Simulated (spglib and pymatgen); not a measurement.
# BiBr$_{3}$ in P2₁/c

Space group P2₁/c (No. 14); a = 7.6717 Å, b = 12.7958 Å, c = 7.4003 Å, α = γ = 90.00°, β = 107.85°

| atom | site | symmetry | x | y | z |
|---|---|---|---|---|---|
| Bi | 4e | 1 | 0.0015 | 0.1667 | 0.0037 |
| Br | 4e | 1 | 0.2320 | 0.3191 | 0.2579 |
| Br | 4e | 1 | 0.2306 | 0.9986 | 0.2117 |
| Br | 4e | 1 | 0.2269 | 0.6790 | 0.2483 |

**Question.** Decompose the zone-centre vibrations into irreducible representations and say which are IR or Raman active.

**Answer.** Point group 2/m, 16 atoms in the primitive cell, 48 modes. Γ = 12Ag + 12Bg + 12Au + 12Bu. Acoustic: Au + 2Bu. IR active: 11Au + 10Bu. Raman active: 12Ag + 12Bg. Silent: none. (Labels as in phonopy's character tables, standard setting.)

The structure is the DFT-relaxed one (GGA, GGA+U or r2SCAN) of Materials Project entry mp-2913080. Worked out with spglib and pymatgen to 0.01 Å.
